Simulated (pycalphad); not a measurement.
Source of the numbers: pycalphad with the COST 507 light-alloy database (1999); pressure 1 atm. These are 1990s assessments: newer ones move some temperatures and phases. Diffusion is slow at the low end, where real alloys seldom reach equilibrium.

Mg-1.07Al-0.35Cu (at.%): equilibrium cooling sequence

| T (K) | phases above | phases below |
|---|---|---|
| 914.1 | liquid | hcp + liquid |
| 800.9 | hcp + liquid | hcp + LAVES_C15 + liquid |
| 800.8 | hcp + LAVES_C15 + liquid | hcp + LAVES_C15 |
| 652.7 | hcp + LAVES_C15 | hcp + LAVES_C15 + LAVES_C36 |
| 646.4 | hcp + LAVES_C15 + LAVES_C36 | hcp + LAVES_C36 |
| 489.9 | hcp + LAVES_C36 | hcp + LAVES_C36 + QPHASE |
| 427.5 | hcp + LAVES_C36 + QPHASE | hcp + QPHASE |

Changes were sought between steps of 25 K, so a narrower field can be missed.

Database names, with the compositions (at.%) that they take in these runs: LAVES_C15: Cu 38-41 Mg 33 Al 26-28; LAVES_C36: Al 32-36 Cu 31-34 Mg 33; QPHASE: Al 44 Mg 38 Cu 19.
